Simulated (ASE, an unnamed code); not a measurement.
Si (diamond structure), cell Si64, with the crystal as the starting point [in the CHGNet run: it stayed crystalline; mean temperature 846 K (target 840 K); density 2.21 g/cm³, volume +5 % from the start crystal's], 840 K. 6 frames were taken from MD with the machine-learned potential CHGNet 0.3.0 in ASE and computed both with PBE (unnamed code) and with the machine-learned potential CHGNet 0.3.0.

```
Property                                          Result
-----------------  -------------------------------------
plane-wave cutoff                                 420 eV
k-points                                          Γ only
Fermi-Dirac width                               0.072 eV
spin               not polarised; no spin-orbit coupling
```

The cell was prepared with CHGNet: settle: 800 steps of 2.0 fs, 840 K, Langevin with a Berendsen-type barostat every 10 steps; hold: 300 steps, 840 K, NVT (Langevin) at the mean cell. A crystal that survives a few picoseconds in a small periodic cell needn't be the stable phase at this temperature. On the run's last frame a denser k-mesh moved the forces by 0.072 eV/Å rms, the static pressure by -0.49 GPa and the free energy by -101 meV/atom, which is about how far such values are converged.

Q: Is the potential accurate for this state? Give its errors.

A: 
```
Quantity                                       Value
--------------------------------------  ------------
rms force component in DFT                 1.22 eV/Å
rms force difference, CHGNet less DFT     0.476 eV/Å
relative force difference                       39 %
slope of CHGNet against DFT forces              0.63
rms difference of relative energies     2.9 meV/atom
spread of DFT energies over the frames  4.8 meV/atom
static pressure, CHGNet less DFT           +0.78 GPa
```
Forces are off by 39 % of their rms size. The potential was trained on another code's PBE and PBE+U relaxation paths of database crystals (MPtrj), so part of the difference is that of settings: a denser k-mesh moves the DFT forces of one frame by 0.072 eV/Å rms and its pressure by -0.49 GPa.
